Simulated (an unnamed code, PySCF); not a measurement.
p-xylylene (C$_{8}$H$_{8}$), singlet, at a GFN2-xTB geometry. Base run: PBE0/STO-3G (PySCF).

Here is a job for PySCF.
```python
from pyscf import gto, scf, dft

mol = gto.M(
    atom='''
C    -2.78045275    0.04305073   -0.02230779
C    -1.43446936    0.02221040   -0.01150886
C    -0.69142123   -1.12919981    0.45459980
C     0.64875149   -1.14995017    0.46535211
C     1.43446936   -0.02221040    0.01150886
C     2.78045275   -0.04305073    0.02230779
C     0.69142123    1.12919981   -0.45459980
C    -0.64875149    1.14995017   -0.46535211
H    -3.36033028   -0.79828724    0.31628819
H    -3.32850064    0.90185278   -0.36995321
H    -1.26177444   -1.98121579    0.79752308
H     1.18688088   -2.01912919    0.81716883
H     3.36033028    0.79828724   -0.31628819
H     3.32850064   -0.90185278    0.36995321
H     1.26177444    1.98121579   -0.79752308
H    -1.18688088    2.01912919   -0.81716883
''',
    basis='sto-3g',
    verbose=4,
)

mf = dft.RKS(mol)
mf.xc = 'pbe0'
mf.kernel()
```

The same geometry, method and basis name were run in the unnamed code and PySCF, at each program's defaults and at the settings that a row names. The base is PySCF at its defaults. Differences at the defaults can come from grids, fitting, cores and function types together.

```json
[
 {"code and settings": "PySCF, defaults (exact integrals, its default grid, spherical functions)", "ΔE vs base (µEh)": "0.0", "basis functions": "48", "E (Eh)": "-305.48176", "SCF cycles": "8"},
 {"code and settings": "unnamed code, defaults (factorised integrals, its default grid, spherical functions)", "ΔE vs base (µEh)": "7.3", "basis functions": "48", "E (Eh)": "-305.48175", "SCF cycles": "-"},
 {"code and settings": "PySCF, density fitting with def2-universal-jkfit", "ΔE vs base (µEh)": "-2067", "basis functions": "48", "E (Eh)": "-305.48382", "SCF cycles": "8"},
 {"code and settings": "PySCF, fine grid", "ΔE vs base (µEh)": "0.4", "basis functions": "48", "E (Eh)": "-305.48176", "SCF cycles": "8"},
 {"code and settings": "unnamed code, high accuracy", "ΔE vs base (µEh)": "0.2", "basis functions": "48", "E (Eh)": "-305.48176", "SCF cycles": "-"}
]
```
